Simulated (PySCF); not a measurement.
Gas-phase reaction: KH + O → KOH

Computed with PySCF and rigid-rotor harmonic-oscillator thermochemistry at 1 bar. The comparison is the NASA 1993 polynomial table, which mixes measured and estimated data. After a fit of one offset per element over all species, the range-separated, M06-2X, PBE0/def2-QZVP and CCSD(T)/def2-TZVPP enthalpies, where run, lie to one side of the table for KOH (+19 kJ/mol): a fault of the table's entry, another state or a shared error of the levels is possible; this was not checked at source. † marks an energy on the PBE0/def2-TZVP geometry and frequencies; other levels use their own. CCSD(T) freezes the core. 6-31G* has spherical d functions here. Open shells (unrestricted): O (multiplicity 3); the rest are closed-shell singlets. Spin-orbit splitting is ignored; it lowers the true energy and changes the entropy of O. B3LYP is the form with VWN-RPA correlation. For K the outer core is correlated in a valence basis, which is rough. CCSD(T) isn't extrapolated to the basis-set limit. The table's entry may be an old estimate for KH, KOH (not checked at source).

| level | ΔH°(298 K), kJ |
|---|---|
| table | -604.8 |
| B3LYP/6-31G* | -498.5 |
| BLYP/def2-TZVP† | ___ |
| CCSD(T)/def2-TZVPP† | ___ |
| PBE0/def2-SVP† | ___ |
| PBE0/def2-TZVP | -570.2 |
| LDA/def2-TZVP† | -695.8 |
| ωB97M-V/def2-TZVP† | ___ |

**Question.** What belongs in the gaps?

**Answer.** 
- BLYP/def2-TZVP†, ΔH°(298 K), kJ: -582.1
- CCSD(T)/def2-TZVPP†, ΔH°(298 K), kJ: -563.4
- PBE0/def2-SVP†, ΔH°(298 K), kJ: -547.3
- ωB97M-V/def2-TZVP†, ΔH°(298 K), kJ: -576.5
